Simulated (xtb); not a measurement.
H12CoO6, charge +4, quartet, at a GFN2-xTB geometry of the parent state (such geometries of metal compounds can be far from the true shape) (a state made from the parent by changing its charge; the spin is typed, not shown lowest); xtb with GFN0-xTB.

xtb was given this input:
```
$ xtb mol.xyz --gfn 0 --chrg 4 --uhf 3 --json

# file mol.xyz
19

Co    -0.00000000    -0.00000000     0.00000000
O      1.38170767    -0.75208194    -1.49026384
H      2.30151986    -0.47618715    -1.58208809
H      1.33957051    -1.66960512    -1.78611558
O     -1.39651221     0.82567230     1.43654048
H     -1.17714656     0.86222891     2.37552658
H     -2.35669860     0.75046940     1.38185309
O     -1.39506173     0.40333023    -1.60833987
H     -1.17846182     0.17483789    -2.52049572
H     -1.98870764     1.16261453    -1.64927862
O     -0.83555811    -1.99569659     0.12110904
H     -0.96682501    -2.49262032     0.93746674
H     -1.52802029    -2.28024468    -0.48772681
O      0.91990813     1.95856113    -0.11591796
H      0.60259745     2.68766610     0.43077432
H      1.28121012     2.35421092    -0.91811881
O      1.32551626    -0.43978513     1.65687216
H      1.72950128    -1.29848737     1.83016569
H      1.94146071     0.22511690     1.98803721
```

Problem. Predict the main parts of the log of this xtb run.

Solution. 
```
   ID    Z sym.   atoms
    1   27 Co     1
    2    8 O      2, 5, 8, 11, 14, 17
    3    1 H      3, 4, 6, 7, 9, 10, 12, 13, 15, 16, 18, 19

           -------------------------------------------------
          |                Calculation Setup                |
           -------------------------------------------------

molecular fragmentation (1/2 indicates fragments):
1111111111222222222
# atoms in fragment 1/2:    10     9
 fragment masses (1/2) :      112.98       54.05
CMA distance (Bohr)    :   2.102
constraining FC (au)   :  0.0500

           -------------------------------------------------
          |                 G F N 0 - x T B                 |
           -------------------------------------------------

          ...................................................
          :                      SETUP                      :
          :.................................................:
          :  # basis functions                  58          :
          :  # atomic orbitals                  57          :
          :  # shells                           39          :
          :  # electrons                        53          :
          :  electronic temp.          300.0000000     K    :
          :  accuracy                    1.0000000          :
          :  -> integral cutoff          0.2500000E+02      :
          :  -> integral neglect         0.1000000E-07      :
          ...................................................

         :::::::::::::::::::::::::::::::::::::::::::::::::::::
         ::                     SUMMARY                     ::
         :::::::::::::::::::::::::::::::::::::::::::::::::::::
         :: total energy             -22.036591730115 Eh    ::
         :: gradient norm              0.084996110936 Eh/a0 ::
         :: HOMO-LUMO gap              0.000000010758 eV    ::
         ::.................................................::
         :: H0 energy                -28.310517629662 Eh    ::
         :: repulsion energy           0.207109836140 Eh    ::
         :: electrostat energy         6.070617339654 Eh    ::
         :: -> Gsolv                   0.000000000000 Eh    ::
         ::    -> Gsasa                0.000000000000 Eh    ::
         ::    -> Gshift               0.000000000000 Eh    ::
         :: dispersion energy         -0.003801276247 Eh    ::
         :: short-range corr.          0.000000000000 Eh    ::
         :: add. restraining           0.000000000000 Eh    ::
         :: total charge               4.000000000000 e     ::
         :::::::::::::::::::::::::::::::::::::::::::::::::::::

           -------------------------------------------------
          |                Property Printout                |
           -------------------------------------------------

    * Orbital Energies and Occupations

         #    Occupation            Energy/Eh            Energy/eV
      -------------------------------------------------------------
         1        2.0000           -0.7063476             -19.2207
       ...           ...                  ...                  ...
        16        2.0000           -0.4919247             -13.3860
        17        2.0000           -0.4919247             -13.3860
        18        2.0000           -0.4865341             -13.2393
        19        2.0000           -0.4411278             -12.0037
        20        2.0000           -0.4411278             -12.0037
        21        2.0000           -0.4321198             -11.7586
        22        2.0000           -0.4321198             -11.7586
        23        2.0000           -0.4312088             -11.7338
        24        2.0000           -0.4271939             -11.6245
        25        1.8977           -0.3974157             -10.8142
        26        1.0512           -0.3925780             -10.6826
        27        1.0512           -0.3925780             -10.6826
        28        0.5000           -0.3529143              -9.6033 (HOMO)
        29        0.5000           -0.3529143              -9.6033 (LUMO)
        30                         -0.2191903              -5.9645
        31                         -0.2184037              -5.9431
        32                         -0.2184037              -5.9431
        33                         -0.2163775              -5.8879
        34                         -0.2030753              -5.5260
        35                         -0.2030753              -5.5260
        36                         -0.1065183              -2.8985
        37                         -0.1029008              -2.8001
        38                         -0.1011951              -2.7537
        39                         -0.1011951              -2.7537
       ...                                ...                  ...
        57                          0.5672641              15.4360
      -------------------------------------------------------------
                  HL-Gap            0.0000000 Eh            0.0000 eV
             Fermi-level            0.0000000 Eh            0.0000 eV

     #   Z          covCN         q      C6AA      α(0)
     1  27 Co       2.364     1.531   108.231    21.676
     2   8 O        2.004    -0.840    31.390     7.583
     3   1 H        0.805     0.628     0.222     0.741
     4   1 H        0.805     0.624     0.225     0.745
     5   8 O        2.004    -0.840    31.390     7.583
     6   1 H        0.805     0.624     0.225     0.745
     7   1 H        0.805     0.628     0.222     0.741
     8   8 O        2.004    -0.840    31.390     7.583
     9   1 H        0.805     0.624     0.225     0.745
    10   1 H        0.805     0.628     0.222     0.741
    11   8 O        2.004    -0.840    31.390     7.583
    12   1 H        0.805     0.628     0.222     0.741
    13   1 H        0.805     0.624     0.225     0.745
    14   8 O        2.004    -0.840    31.390     7.583
    15   1 H        0.805     0.624     0.225     0.745
    16   1 H        0.805     0.628     0.222     0.741
    17   8 O        2.004    -0.840    31.390     7.583
    18   1 H        0.805     0.628     0.222     0.741
    19   1 H        0.805     0.624     0.225     0.745

 Mol. C6AA /au·bohr⁶  :       2419.844237
 Mol. C8AA /au·bohr⁸  :      70097.248987
 Mol. α(0) /au        :         76.088671

Wiberg/Mayer (AO) data.
largest (>0.10) Wiberg bond orders for each atom

 ---------------------------------------------------------------------------
     #   Z sym  total        # sym  WBO       # sym  WBO       # sym  WBO
 ---------------------------------------------------------------------------
     1  27 Co   2.706 --    11 O    0.433    14 O    0.433     5 O    0.433
                             2 O    0.433     8 O    0.433    17 O    0.433
     2   8 O    2.419 --     3 H    0.972     4 H    0.971     1 Co   0.433
     3   1 H    0.985 --     2 O    0.972
     4   1 H    0.988 --     2 O    0.971
     5   8 O    2.419 --     7 H    0.972     6 H    0.971     1 Co   0.433
     6   1 H    0.988 --     5 O    0.971
     7   1 H    0.985 --     5 O    0.972
     8   8 O    2.419 --    10 H    0.972     9 H    0.971     1 Co   0.433
     9   1 H    0.988 --     8 O    0.971
    10   1 H    0.985 --     8 O    0.972
    11   8 O    2.419 --    12 H    0.972    13 H    0.971     1 Co   0.433
    12   1 H    0.985 --    11 O    0.972
    13   1 H    0.988 --    11 O    0.971
    14   8 O    2.419 --    16 H    0.972    15 H    0.971     1 Co   0.433
    15   1 H    0.988 --    14 O    0.971
    16   1 H    0.985 --    14 O    0.972
    17   8 O    2.419 --    18 H    0.972    19 H    0.971     1 Co   0.433
    18   1 H    0.985 --    17 O    0.972
    19   1 H    0.988 --    17 O    0.971
 ---------------------------------------------------------------------------

Topologies differ in total number of bonds
Writing topology from bond orders to xtbtopo.mol

 dipole moment from electron density (au)
     X       Y       Z
  -0.0000   0.0000  -0.0000  total (Debye):    0.000

           -------------------------------------------------
          | TOTAL ENERGY              -22.036591730115 Eh   |
          | GRADIENT NORM               0.084996110936 Eh/α |
          | HOMO-LUMO GAP               0.000000010758 eV   |
           -------------------------------------------------

normal termination of xtb
```
